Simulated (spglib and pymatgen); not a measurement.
Here is the system:

```cif
data_Mn6O18Pr4Sr2
_chemical_formula_sum 'Sr2 Pr4 Mn6 O18'
_space_group_name_H-M_alt 'P 1'
_space_group_IT_number 1
_cell_length_a 5.56732
_cell_length_b 5.56732
_cell_length_c 13.44593
_cell_angle_alpha 90.308
_cell_angle_beta 90.308
_cell_angle_gamma 60.410
loop_
_space_group_symop_operation_xyz
  'x, y, z'
loop_
_atom_site_label
_atom_site_type_symbol
_atom_site_fract_x
_atom_site_fract_y
_atom_site_fract_z
_atom_site_occupancy
Sr1 Sr 0.49320 0.50680 0.25000 1
Sr2 Sr 0.50680 0.49320 0.75000 1
Pr1 Pr 0.82800 0.83960 0.91600 1
Pr2 Pr 0.17200 0.16040 0.08400 1
Pr3 Pr 0.16040 0.17200 0.58400 1
Pr4 Pr 0.83960 0.82800 0.41600 1
Mn1 Mn 0.83530 0.83090 0.66710 1
Mn2 Mn 0.16470 0.16910 0.33290 1
Mn3 Mn 0.16910 0.16470 0.83290 1
Mn4 Mn 0.83090 0.83530 0.16710 1
Mn5 Mn 0.50000 0.50000 0.00000 1
Mn6 Mn 0.50000 0.50000 0.50000 1
O1 O 0.85290 0.38350 0.42800 1
O2 O 0.14710 0.61650 0.57200 1
O3 O 0.61650 0.14710 0.07200 1
O4 O 0.38350 0.85290 0.92800 1
O5 O 0.17460 0.72120 0.08670 1
O6 O 0.82540 0.27880 0.91330 1
O7 O 0.27880 0.82540 0.41330 1
O8 O 0.72120 0.17460 0.58670 1
O9 O 0.52310 0.02250 0.75950 1
O10 O 0.47690 0.97750 0.24050 1
O11 O 0.97750 0.47690 0.74050 1
O12 O 0.02250 0.52310 0.25950 1
O13 O 0.40720 0.25580 0.41980 1
O14 O 0.59280 0.74420 0.58020 1
O15 O 0.74420 0.59280 0.08020 1
O16 O 0.25580 0.40720 0.91980 1
O17 O 0.05800 0.94200 0.75000 1
O18 O 0.94200 0.05800 0.25000 1
```

Determine the space group and list the independent atoms.

Monoclinic, point group 2/m, Pearson symbol mS60; the primitive cell holds 30 atoms. Sites, in one of the equivalent choices of origin:

Space group C2/c (No. 15); a = 9.6229 Å, b = 5.6018 Å, c = 13.4459 Å, α = γ = 90.00°, β = 90.36°

```tsv
atom	site	symmetry	x	y	z
Sr	4e	2	0.0000	0.5068	0.2500
Pr	8f	1	0.1662	0.0058	0.5840
Mn	8f	1	0.1669	0.0022	0.3329
Mn	4b	-1	0.0000	0.5000	0.0000
O	8f	1	0.1182	0.2653	0.4280
O	8f	1	0.4479	0.2733	0.0867
O	8f	1	0.2728	0.2503	0.2595
O	8f	1	0.1685	0.4243	0.0802
O	4e	2	0.0000	0.0580	0.2500
```

Structure: Materials Project mp-1218264, relaxed with DFT. By spglib and pymatgen, symprec 0.01 Å.
